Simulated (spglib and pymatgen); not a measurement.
Simulated powder pattern, Cu Kα, λ = 1.54184 Å (kinematic, ideal powder, no thermal factors, no anomalous dispersion; the 14 strongest lines at most, above 1 %, up to 2θ = 90°):

```csv
2θ (°),I/Imax (%)
23.69,21
34.17,11
35.39,100
38.26,7.2
41.66,52
46.40,4.4
53.27,6.4
54.93,4.7
55.78,21
59.09,7.0
68.07,7.0
69.81,13
71.97,16
76.03,6.0
```

**Question.** Which structure gives this pattern?
(A) Sm6GaCo2, Immm (No. 71), a = 9.4262 Å, b = 9.7879 Å, c = 10.0275 Å, α = β = γ = 90.00°
(B) Er2Ga3Co, P6₃/mmc (No. 194), a = b = 8.6725 Å, c = 6.8780 Å, α = β = 90.00°, γ = 120.00°
(C) Tb6GaCo2, Immm (No. 71), a = 9.3014 Å, b = 9.6478 Å, c = 9.8925 Å, α = β = γ = 90.00°
(D) ErGa2Co3, P6/mmm (No. 191), a = b = 8.9275 Å, c = 3.8366 Å, α = β = 90.00°, γ = 120.00°

**Answer.** B, Er2Ga3Co, P6₃/mmc (No. 194), a = b = 8.6725 Å, c = 6.8780 Å, α = β = 90.00°, γ = 120.00°

Other candidates: Tb6GaCo2, DFT-relaxed, Materials Project mp-1188624; ErGa2Co3, DFT-relaxed, Materials Project mp-1189735; Sm6GaCo2, DFT-relaxed, Materials Project mp-1005689.

The structure is the DFT-relaxed one (GGA, GGA+U or r2SCAN) of Materials Project entry mp-1212964. Worked out with spglib and pymatgen to 0.01 Å.
